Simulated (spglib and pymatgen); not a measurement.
Simulated powder pattern, Co Kα, λ = 1.79026 Å (kinematic, ideal powder, no thermal factors, no anomalous dispersion; the 14 strongest lines at most, above 1 %, up to 2θ = 90°):

```
2θ (°)  I/Imax (%)
------  ----------
15.36           22
17.15           29
18.08           28
19.01          100
23.99           38
24.05           29
27.21           20
27.27           23
30.24           31
35.53           20
36.93           44
39.55           18
39.92           19
46.85           18
```

Question: Pick the candidate that matches the pattern.
A) Nd5Te2Cl3O10, C2/m (No. 12), a = 12.8155 Å, b = 5.7083 Å, c = 10.2441 Å, α = γ = 90.00°, β = 90.35°
B) Nb2Te4Cl10O, P-1 (No. 2), a = 6.8636 Å, b = 8.7168 Å, c = 9.2361 Å, α = 80.80°, β = 88.93°, γ = 74.76°
C) HoTeClO3, Pnma (No. 62), a = 7.3918 Å, b = 7.0111 Å, c = 9.1379 Å, α = β = γ = 90.00°
D) RbNbTeO6, Imma (No. 74), a = 7.3159 Å, b = 7.4415 Å, c = 10.4525 Å, α = β = γ = 90.00°

Answer: B, Nb2Te4Cl10O, P-1 (No. 2), a = 6.8636 Å, b = 8.7168 Å, c = 9.2361 Å, α = 80.80°, β = 88.93°, γ = 74.76°

Other candidates: RbNbTeO6, DFT-relaxed, Materials Project mp-1219576; Nd5Te2Cl3O10, DFT-relaxed, Materials Project mp-560170; HoTeClO3, DFT-relaxed, Materials Project mp-559805.

Coordinates from mp-555641 of the Materials Project (computed, not measured). (spglib and pymatgen; tolerance 0.01 Å.)
